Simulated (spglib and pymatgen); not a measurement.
```cif
data_B28Fe4Ho12
_chemical_formula_sum 'Ho12 Fe4 B28'
_space_group_name_H-M_alt 'Cmcm'
_space_group_IT_number 63
_space_group_name_Hall '-C 2c 2'
_cell_length_a 3.40277
_cell_length_b 15.60330
_cell_length_c 9.25120
_cell_angle_alpha 90.000
_cell_angle_beta 90.000
_cell_angle_gamma 90.000
loop_
_atom_site_label
_atom_site_type_symbol
_atom_site_symmetry_multiplicity
_atom_site_Wyckoff_symbol
_atom_site_fract_x
_atom_site_fract_y
_atom_site_fract_z
_atom_site_occupancy
Ho1 Ho 8 f 0.00000 0.10491 0.56011 1
Ho2 Ho 4 c 0.00000 0.24325 0.25000 1
Fe1 Fe 4 c 0.00000 0.05417 0.25000 1
B1 B 8 f 0.00000 0.72753 0.03306 1
B2 B 8 f 0.00000 0.62994 0.15306 1
B3 B 8 f 0.00000 0.52148 0.09847 1
B4 B 4 c 0.00000 0.45916 0.25000 1
```

Task: What layers does a cut along (010) meet, and what is the surface unit cell?

Result: Surface mesh 3.403 Å × 9.251 Å, angle 90.0°, area 31.48 Å². The stacking repeats (up to a lateral shift) every 7.802 Å. Layers (atoms within 0.1 Å grouped), per mesh:

| layer | height (Å) | atoms | gap to next (Å) |
|---|---|---|---|
| 1 | 0.00 | B2 | 0.25 |
| 2 | 0.25 | Ho | 0.21 |
| 3 | 0.46 | Ho | 0.25 |
| 4 | 0.70 | B2 | 1.52 |
| 5 | 2.22 | B2 | 0.39 |
| 6 | 2.61 | Ho2 | 0.79 |
| 7 | 3.41 | Fe | 0.21 |
| 8 | 3.61 | B | 0.30 |
| 9 | 3.92 | B2 | 0.67 |
| 10 | 4.59 | B2 | 0.30 |
| 11 | 4.89 | B | 0.21 |
| 12 | 5.10 | Fe | 0.79 |
| 13 | 5.89 | Ho2 | 0.39 |
| 14 | 6.28 | B2 | 1.52 |

The structure is the DFT-relaxed one (GGA, GGA+U or r2SCAN) of Materials Project entry mp-1192262. By spglib and pymatgen, symprec 0.01 Å.
